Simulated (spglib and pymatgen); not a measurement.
Space group P2₁2₁2₁ (No. 19); a = 8.655 Å, b = 8.819 Å, c = 15.338 Å, α = β = γ = 90.00°

```csv
atom,site,symmetry,x,y,z
Na,4a,1,0.5131,0.0447,0.0881
Na,4a,1,0.1256,0.7367,0.3657
Na,4a,1,0.3324,0.1295,0.3677
Na,4a,1,0.1180,0.8596,0.1282
Sn,4a,1,0.2781,0.4338,0.1263
Te,4a,1,0.1859,0.1836,0.0309
Te,4a,1,0.0144,0.1536,0.7634
Te,4a,1,0.1456,0.3346,0.5120
Te,4a,1,0.0161,0.5420,0.2097
```

**Question.** Compute the powder pattern for Cu Kα radiation (λ = 1.54184 Å).

**Answer.** Simulated powder pattern, Cu Kα, λ = 1.54184 Å (kinematic, ideal powder, no thermal factors, no anomalous dispersion; the 30 strongest lines at most, above 1 %, up to 2θ = 90°):

| 2θ (°) | d (Å) | I/Imax (%) | hkl |
|---|---|---|---|
| 14.34 | 6.177 | 26 | (110) |
| 15.31 | 5.787 | 55 | (012) |
| 15.44 | 5.740 | 61 | (102) |
| 22.58 | 3.939 | 28 | (113) |
| 23.20 | 3.835 | 16 | (004) |
| 23.27 | 3.823 | 30 | (022) |
| 23.37 | 3.806 | 34 | (121) |
| 23.61 | 3.769 | 97 | (202) |
| 25.33 | 3.517 | 21 | (014) |
| 25.47 | 3.497 | 70 | (122) |
| 25.71 | 3.466 | 48 | (212) |
| 27.38 | 3.258 | 19 | (114) |
| 28.65 | 3.115 | 100 | (123) |
| 31.16 | 2.870 | 17 | (204) |
| 32.63 | 2.744 | 18 | (124) |
| 32.70 | 2.739 | 31 | (131) |
| 32.82 | 2.729 | 58 | (214) |
| 33.19 | 2.699 | 40 | (311) |
| 37.19 | 2.418 | 31 | (125) |
| 37.72 | 2.385 | 20 | (321) |
| 41.49 | 2.176 | 16 | (225) |
| 42.17 | 2.143 | 19 | (126)+(401) |
| 42.32 | 2.136 | 37 | (216) |
| 42.73 | 2.116 | 36 | (141) |
| 43.46 | 2.082 | 17 | (402) |
| 43.92 | 2.061 | 21 | (135) |
| 44.72 | 2.027 | 17 | (412) |
| 44.77 | 2.025 | 16 | (043) |
| 46.61 | 1.949 | 25 | (241) |
| 47.61 | 1.910 | 21 | (333) |

Coordinates from mp-28108 of the Materials Project (computed, not measured). By spglib and pymatgen, symprec 0.01 Å.
